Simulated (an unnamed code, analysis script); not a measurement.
# CrClO: non-collinear orders, part 3 of 3

Wanted: the lowest arrangement of moments that fits this cell of CrClO.

unnamed code; PBE with U = 3.5 eV on Cr d, PAW set soft_2.

So far, largest spin moment in the atom's sphere (μB): step 3 (start: ferro, directions locked) 2.49; step 5 (without directions locked) 2.49; step 6 (coplanar compensated, other starting moments) 2.45; step 7 (antiferromagnetic, other starting moments) 2.44.

## 8. Start: collinear ++--, directions locked

Level of this step: unnamed-code DFT on spinors from a typed pattern of moment directions (unnamed code).

The input, input.yaml:

```yaml
crystal:
  lattice:
    - [-3.19007562, -3.86656054, 0.0]
    - [-3.19007562, 3.86656054, 0.0]
    - [0.0, 0.0, -7.95246044]
  atoms:
    - { symbol: Cr, position: [0.5, 0.5, 0.89395968], spin: 2.49, spin_axis: [0.0, 0.0, 1.0] }
    - { symbol: Cr, position: [0.0, 0.0, 0.89395968], spin: 2.49, spin_axis: [0.0, 0.0, 1.0] }
    - { symbol: Cr, position: [0.0, 0.5, 0.10604032], spin: 2.49, spin_axis: [0.0, 0.0, -1.0] }
    - { symbol: Cr, position: [0.5, 0.0, 0.10604032], spin: 2.49, spin_axis: [0.0, 0.0, -1.0] }
    - { symbol: Cl, position: [0.25, 0.75, 0.31857806] }
    - { symbol: Cl, position: [0.75, 0.25, 0.31857806] }
    - { symbol: Cl, position: [0.25, 0.25, 0.68142194] }
    - { symbol: Cl, position: [0.75, 0.75, 0.68142194] }
    - { symbol: O, position: [0.25, 0.25, 0.0521821] }
    - { symbol: O, position: [0.75, 0.75, 0.0521821] }
    - { symbol: O, position: [0.25, 0.75, 0.9478179] }
    - { symbol: O, position: [0.75, 0.25, 0.9478179] }
kpoints:
  mp_grid: { grid: [3, 3, 2] }
hamiltonian:
  xc: pbe
  hubbard: { sites: [{ species: Cr, l: d, u_eff: 3.5 }] }
  noncollinear_xc: spin_density_matrix_gradient
scf:
  occupations: { method: fermi_dirac, width: 0.05 }
  max_iter: 120
  convergence: { dr2_threshold: 1.0e-08 }
  lower_state_search: "off"
basis:
  ecutwfc: 420.0
magnetization:
  noncollinear: true
  spin_locking: { lock_directions: true }
```

Launch:

```console
$ dft run input.yaml --threads 1 --pin off --max-ram 2048MiB --backend cpu --events-out ev --progress --plain --runs-dir out
```

Numbers of over 12 decimals in the logs are rounded to 6 here.

The log of the run:

```text
[...]
Crystal: 12 atoms, lattice volume = 196.181 Å³
Basis set: ecut = 420 eV, 3845 PW (Γ)
Bands: 132, of which v1, the nominal top of the filled ones, is band 108 counted from 1 (107 counted from 0)
Symmetry: 8 space group operations + 8 with time reversal
[...]
k-points: 8 of 18
[...]
Starting moments: Σ|m| = 9.96 μB on 4 of 12 sites
[...]
--- Hubbard shell moments (per corrected site; Tr N, ν in electrons; μ in μ_B) ---
  shell 0: Tr N=4.3724  μ_S=(-0.0000, -0.0000, +2.9487)  μ_L=(+0.0000, -0.0000, +0.0000)  μ=(+0.0000, -0.0000, +2.9487)  ν=0.0000 along (-0.000, -0.000, +1.000)
[...]
shell 2: Tr N=4.3724  μ_S=(+0.0000, -0.0000, -2.9487)  μ_L=(-0.0000, +0.0000, -0.0000)  μ=(-0.0000, +0.0000, -2.9487)  ν=0.0000 along (+0.000, +0.000, -1.000)
[...]
Occupation matrices written to <dir>
[key lines of the parts left out:]
SCF converged after 14 iterations
Magnetization: |M| = 0.0000 μB,  M = (+0.0000, +0.0000, -0.0000) μB
Free energy (F): -20099.814552 eV
Fermi energy:    6.818162 eV
```

The job ended after 2.1 min (1 thread of Arm Neoverse V2, shared host; peak memory 0.84 GiB).

It ends antiferromagnetic; the largest site carries 2.46 μB.

## 9. Start: tetrahedral, directions locked

input.yaml, the sections that differ from step 8:

```yaml
crystal:
  lattice:
    - [-3.19007562, -3.86656054, 0.0]
    - [-3.19007562, 3.86656054, 0.0]
    - [0.0, 0.0, -7.95246044]
  atoms:
    - { symbol: Cr, position: [0.5, 0.5, 0.89395968], spin: 2.49, spin_axis: [0.57735, 0.57735, 0.57735] }
    - { symbol: Cr, position: [0.0, 0.0, 0.89395968], spin: 2.49, spin_axis: [0.57735, -0.57735, -0.57735] }
    - { symbol: Cr, position: [0.0, 0.5, 0.10604032], spin: 2.49, spin_axis: [-0.57735, 0.57735, -0.57735] }
    - { symbol: Cr, position: [0.5, 0.0, 0.10604032], spin: 2.49, spin_axis: [-0.57735, -0.57735, 0.57735] }
    - { symbol: Cl, position: [0.25, 0.75, 0.31857806] }
    - { symbol: Cl, position: [0.75, 0.25, 0.31857806] }
    - { symbol: Cl, position: [0.25, 0.25, 0.68142194] }
    - { symbol: Cl, position: [0.75, 0.75, 0.68142194] }
    - { symbol: O, position: [0.25, 0.25, 0.0521821] }
    - { symbol: O, position: [0.75, 0.75, 0.0521821] }
    - { symbol: O, position: [0.25, 0.75, 0.9478179] }
    - { symbol: O, position: [0.75, 0.25, 0.9478179] }
# kpoints, hamiltonian, scf, basis, magnetization: as in step 8
```

The log of the run:

```text
[...]
Crystal: 12 atoms, lattice volume = 196.181 Å³
Basis set: ecut = 420 eV, 3845 PW (Γ)
Bands: 132, of which v1, the nominal top of the filled ones, is band 108 counted from 1 (107 counted from 0)
Symmetry: 2 space group operations
[...]
k-points: 18
[...]
Starting moments: Σ|m| = 9.96 μB on 4 of 12 sites
[...]
shell 2: Tr N=4.3720  μ_S=(-1.6964, +1.6909, -1.6909)  μ_L=(+0.0000, +0.0000, -0.0010)  μ=(-1.6964, +1.6909, -1.6918)  ν=0.0193 along (-0.576, +0.578, -0.578)
  shell 3: Tr N=4.3720  μ_S=(-1.6964, -1.6909, +1.6909)  μ_L=(-0.0000, +0.0000, -0.0010)  μ=(-1.6964, -1.6909, +1.6899)  ν=0.0193 along (-0.576, -0.578, +0.578)
Occupation matrices written to <dir>
[key lines of the parts left out:]
SCF converged after 15 iterations
Magnetization: |M| = 0.0000 μB,  M = (-0.0000, -0.0000, -0.0000) μB
Free energy (F): -20099.767205 eV
Fermi energy:    6.792606 eV
```

The job ended after 3.3 min (1 thread; peak memory 1.2 GiB).

It ends non-coplanar compensated; the largest site carries 2.45 μB.

## 10. Ranking

The last two columns average e·e over the pairs of the two nearest shells of magnetic atoms: 1 is parallel, −1 opposed.

The states reached:

```csv
start,final state,energy (meV/magnetic atom),net moment (μB/cell),mean moment (μB),least moment (μB),typed angles to the first (deg),final angles to the first (deg),triple product of the first three,"mean cosine, nearest magnetic neighbours",second shell
ferro,ferromagnetic,0,12,2.49,2.49,0 0 0,0 0 0,0,1,1
random 2,ferromagnetic,1.00e-4,12,2.49,2.49,102 46 56,0 0 0,0,1,1
90 degrees in a plane,coplanar compensated,24.7,0,2.451,2.451,90 180 90,90 180 90,0,-0.5,0
collinear +-+-,antiferromagnetic,33.99,0,2.441,2.441,180 0 180,180 0 180,0,0,-1
collinear ++--,antiferromagnetic,15.86,0,2.461,2.461,0 180 180,0 180 180,0,-1,1
tetrahedral,non-coplanar compensated,27.72,0,2.448,2.448,109 109 109,109 110 110,0.7698,-0.33,-0.33
```

## 11. Results

- lowest state found: ferromagnetic
- mean cosine between nearest magnetic neighbours there: 1.0
- net moment of the lowest state: 12 μB a cell
- mean moment in the lowest state: 2.49 μB

The lowest state found is ferromagnetic, reached from the start «ferro», 15.9 meV a magnetic atom under the next one (antiferromagnetic). 2 of the 6 converged starts end within 0.1 meV of the lowest. 1 start left the typed angles, so their energies belong to the state reached. No result came from «random 1». Without spin–orbit coupling only the angles between moments count. Under a U each start can settle in its own orbital filling, which enters the ranking. Only the listed patterns were tried; a locked pattern need not be stationary. The 7 spinor runs took 76 min of wall time, added up.

[Logs and program files are shortened in this print: banners, set-up blocks, solver, clock and traceback lines can be left out without a mark of their own.]

[Logs are printed without paths, hosts, clocks, repeated set-up lines and the standing remarks that a program may print on its own settings, such as how far it seeks lower states.]

[Hosts, paths, dates, database ids (printed as entryN), source tags and the programs' standing remarks are cut or masked in the printed files.]
